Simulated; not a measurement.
A self-consistent single point of Co3C (Fm-3m, 4 atoms in the cell) with the unnamed code.

Computed with PBEsol, default PAW files made with PBE (plane waves; the unnamed code).

```
Co3C
1.0
    0.00000     2.79195     2.79195
    2.79195     0.00000     2.79195
    2.79195     2.79195     0.00000
C Co
1 3
Direct
  0.00000   0.00000   0.00000
  0.50000   0.50000   0.50000
  0.25000   0.25000   0.25000
  0.75000   0.75000   0.75000
```
Moments meant for the start (each program seeds them in its own way; μB, in the order of the atoms C Co Co Co): 0.0 3.0 3.0 3.0.

Reference input (self-consistent single point, DFT, PBEsol, plane waves, default PAW files made with PBE): basis.ecutwfc = 420 eV; kpoints.mp_grid.grid = 7 7 7; hamiltonian.xc = pbesol; hamiltonian.pseudopotentials = {kind: paw} (the program's default PAW files); magnetization.spin_polarized = true; scf.occupations.method = methfessel_paxton; scf.occupations.width = 0.1 eV. This run's input differs from it in these lines:

Input for the unnamed code:
```diff
@@ -13,3 +13,3 @@
 kpoints:
-  mp_grid: { grid: [7, 7, 7] }
+  mp_grid: { grid: [8, 8, 8] }
 hamiltonian:
```

Output (repeated stretches shortened):

```
SCF iter   1: F=—  HF=-15519.101149 eV  |F-HF|=—  |Δ(HF+E_count)|=         —  Δρ=1.16e-1 (↑1.16e-1 ↓9.35e-2)  dr2=8.29e-1  dr2_m=4.19e0  M=5.617 μB ∫|m|=5.766 μB  β_m=0.30  ethr=1.50e-3  ⟨swp⟩=1.0  Hψ=10335  notcnv=0
Mixer restart at iter 1: flushing history
all-band conjugate gradients solve this SCF's bands
preconditioner: auto → Kerker (q_TF=auto, 2.837 Å⁻¹)
spin=Collinear: Kerker preconditioning applied to the charge; magnetization (m = ρ↑ − ρ↓) channel mixes plain (no charge-response kernel on spin).
   [... lines left out ...]
SCF iter  14: F=—  HF=-15521.346912 eV  |F-HF|=—  |Δ(HF+E_count)|=   1.71e-8  S|Δr|=    0.00e0  Δρ=3.08e-5 (↑2.35e-5 ↓3.08e-5)  dr2=6.13e-7  dr2_m=1.39e-7  M=4.832 μB ∫|m|=5.086 μB  β_m=0.49  ethr=2.40e-8  ⟨swp⟩=1.7  Hψ=2453  notcnv=0  defer=201
SCF iter  15: F=-15521.346912 eV  HF=-15521.346912 eV  |F-HF|=1.04e-8  |Δ(HF+E_count)|=   1.95e-8  S|Δr|=    0.00e0  Δρ=5.69e-6 (↑5.69e-6 ↓4.73e-6)  dr2=6.15e-9  dr2_m=7.44e-9  M=4.832 μB ∫|m|=5.085 μB  ethr=1.82e-10  ⟨swp⟩=7.2  Hψ=8932  notcnv=0
SCF 1 converged in 15 iterations: F = -15521.346912 eV  dr2 = 6.15e-9
Stability not checked (fill_not_monotonic)
Magnetization: 4.8320 μB (29.9160 up, 25.0840 down)
Absolute magnetization: 5.0858 μB (∫|ρ↑−ρ↓|, with the PAW one-centre terms)
Spin contamination: 0.0692 ħ² per cell (⟨S²⟩ above its minimum at these occupations)
Per-site moments (μB) at R_I (Å): [(0.05062377656282759, 0.9973839530000639), (1.766710889923571, 0.9973839530000636), (1.554343950716178, 0.9973839530000639), (1.5543439507161776, 0.9973839530000636)]
Free energy (F): -15521.346912 eV
Internal energy: -15521.346834 eV  (E = F + TS)
E sigma→0 (E₀):  -15521.346893 eV
   [... lines left out ...]
Fermi energy:    15.484217 eV
   [... lines left out ...]
  atom   1  C     -0.00000000     0.00000000     0.00000000
   [... zero for the other atoms too ...]
--- Stress (GPa, compression-positive) ---
      -29.243935       0.000000      -0.000000
       -0.000000     -29.243935      -0.000000
       -0.000000      -0.000000     -29.243935
  P = ⅓ Tr σ = -29.2439 GPa (-292.439 kbar)
  The stress holds the Pulay correction. Without it, at fixed plane waves, as pw.x and ABINIT print it: P = -29.4780 GPa
```

The run converged in 15 iterations. Against the reference run the free energy falls by 1.7 meV/atom, the pressure goes from -29.44 to -29.24 GPa and the size of the net moment hardly changes (1.22 to 1.21 μB/atom).

The starting cell was generated: these elements placed on a structure prototype, without a prior relaxation; it need not be a known phase or ordering of this composition. Its lattice was rescaled by a random factor within 2.5 % of one. The magnetic order is the one reached from the typed start; others were not searched systematically. With a pressure of about -29 GPa the cell is away from its equilibrium volume at this level. The unnamed code's pressure includes its estimate of the finite-basis (Pulay) stress.
